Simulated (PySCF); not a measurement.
Gas-phase reaction: 2 SiH2 + HCl = SiH2Cl + SiH3

Computed with PySCF and rigid-rotor harmonic-oscillator thermochemistry at 1 bar. † marks an energy on the PBE0/def2-TZVP geometry and frequencies. MP2 freezes the core. Open shells (unrestricted): SiH2Cl (multiplicity 2), SiH3 (multiplicity 2); the rest are closed-shell singlets. SiH2Cl: computed as isolated molecules; such fragments, hydroxides, amides, oligomers or adducts are transient or little studied in the gas. MP2 isn't extrapolated to the basis-set limit.

HF/def2-TZVP† gives ΔH°(298 K) = -283 kJ.

Q: What do MP2/def2-SVP†, PBE/def2-TZVP†, ωB97M-V/def2-TZVP† give?

A: MP2/def2-SVP†: -244 kJ; PBE/def2-TZVP†: -248 kJ; ωB97M-V/def2-TZVP†: -209 kJ. For scale, ΔH°(298 K) is -283 kJ at this level, -209 kJ at ωB97M-V/def2-TZVP†, and runs from -293 to -197 kJ over the 20 levels computed.
